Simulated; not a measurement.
Space group P6₃mc (No. 186); a = b = 3.807 Å, c = 5.866 Å, α = β = 90.00°, γ = 120.00°

| atom | site | symmetry | x | y | z |
|---|---|---|---|---|---|
| Hg | 2b | 3m. | 0.6667 | 0.3333 | 0.0154 |
| O | 2b | 3m. | 0.3333 | 0.6667 | 0.1098 |

### Question
Do the factor-group analysis of the Γ-point phonons.

### Answer
Point group 6mm, 4 atoms in the primitive cell, 12 modes. Γ = 2A1 + 2B1 + 2E1 + 2E2. Acoustic: A1 + E1. IR active: A1 + E1. Raman active: A1 + E1 + 2E2. Silent: 2B1. (Labels as in phonopy's character tables, standard setting.)

### Question
State what symmetry allows for the dielectric, piezoelectric and elastic tensors.

### Answer
- Point group: 6mm
- Centre of inversion: no
- Chiral (Sohncke) group: no
- Spontaneous polarisation: allowed, components z
- Dielectric tensor: 2 independent; non-zero ε11, ε22, ε33
- Piezoelectric tensor: 3 independent; non-zero d15, d24, d31, d32, d33
- Elastic tensor: 5 independent; non-zero C11, C12, C13, C22, C23, C33, C44, C55, C66

(Cartesian frame: a along x, b in the xy plane; Voigt indices.)

Relaxed structure: PBE, not spin-polarised, no dispersion term. The cell is a decorated prototype, which may or may not be a known phase. Analysis: spglib and pymatgen, 0.01 Å.
